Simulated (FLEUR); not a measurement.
Input and output of a self-consistent single point for ZnS (R3m, 2 atoms in the cell) (FLEUR).

Method of the run: PBE, all-electron FLAPW (FLEUR), scalar-relativistic valence.

```
ZnS
1.0
    0.00000     2.71853     2.71853
    2.71853     0.00000     2.71853
    2.71853     2.71853     0.00000
Zn S
1 1
Cartesian
  0.02887   0.02887   0.02887
  1.35926   1.35926   1.35926
```

Reference input (self-consistent single point, DFT, PBE, all-electron FLAPW (FLEUR), scalar-relativistic valence): Kmax = 4.1 1/bohr; GmaxXC = 14.3 1/bohr; xcFunctional = pbe; jspins = 1; l_soc = F; mode = hist; fermiSmearingEnergy = 0.00073499 Htr; mesh (inpgen div1-3) = 4 4 4; inpgen gamma flag = true; Gmax = 14.3 1/bohr; numbands = 0; maxIterBroyd = 15. This run's input differs from it in these lines:

```diff
@@ -14,3 +14,3 @@
 &comp jspins=1 /
-&kpt div1=4 div2=4 div3=4 gamma=t /
+&kpt div1=6 div2=6 div3=6 gamma=t /
 &end /
```

Log, with long lists cut:

```
 Iteration:     1   Distance:       9.34362018 me/bohr^3
 Iteration:     2   Distance:       8.28114816 me/bohr^3
 Iteration:     3   Distance:       5.24832352 me/bohr^3
 Iteration:     4   Distance:       2.74304036 me/bohr^3
 Iteration:     5   Distance:       2.63895697 me/bohr^3
   [... 9 lines left out ...]
 Iteration:    15   Distance:       0.00002012 me/bohr^3
 Iteration:    16   Distance:       0.00001861 me/bohr^3
 Iteration:    17   Distance:       0.00001194 me/bohr^3
 Iteration:    18   Distance:       0.00000307 me/bohr^3
 Reset of history
 Run finished successfully
 Stop message:
   Structural relaxation: new displacements generated

[file out, last iteration]
             iter=     19
[...]
          total density-effective poten   -3.4828701449E+03
          total charge density-energy d   -9.7342997147E+01
 Updated energy parameters for spin:           1
[...]
 fermi energy and band-weighting factors:

[...]
FERMIE:
          first approx. to ef    (T=0)  :   0.147119 htr   (energy of the highest occ. eigenvalue)
          number of occ. states  (T=0)  :        288
          first approx. to seigv (T=0)  :  -0.970267 htr
          sum of weights of occ. states :   9.000000
          sum of semicore charge        :   0.000000 e
FERHIS:  Fermi-Energy by histogram:
          bandgap                     :   0.073740 htr
   [... lines left out ...]
          charge neutrality (T=0)     :   0.000000    (zero if the highest occ. eigenvalue is "entirely" occupied)
 Direct bandgap for spin            1 :    7.3740116804400929E-002  Htr
 ---->    free energy=                     -2195.3802663246 htr
   [... lines left out ...]
      extrapolation for T->0
 ---->    total electron energy=           -2195.3802663246 htr
 ***** TOTAL FORCES ON ATOMS *****
 TOTAL FORCE FOR ATOM TYPE=  1  X=  0.055   Y=  0.055   Z=  0.055
                       FX_TOT=-0.003525 FY_TOT=-0.003525 FZ_TOT=-0.003525
 TOTAL FORCE FOR ATOM TYPE=  2  X=  2.569   Y=  2.569   Z=  2.569
                       FX_TOT= 0.003533 FY_TOT= 0.003533 FZ_TOT= 0.003533
```

The run converged in 18 iterations. FLEUR gives forces in its relaxation mode, with a further iteration, so its stop message speaks of a relaxation. Against the reference run the free energy falls by 21.4 meV/atom, the largest force stays at 0.315 eV/Å and the gap on the mesh moves little (1.998 to 2.007 eV).

The starting cell has typed, rounded lattice constants, without a prior relaxation at this level. Its lattice was rescaled by up to half a per cent. One atom was moved a little off its site on purpose. Values depend on the basis (sphere radii, cutoffs, local orbitals), which need not be converged.

Cost on one core of a shared machine: roughly 90 s.
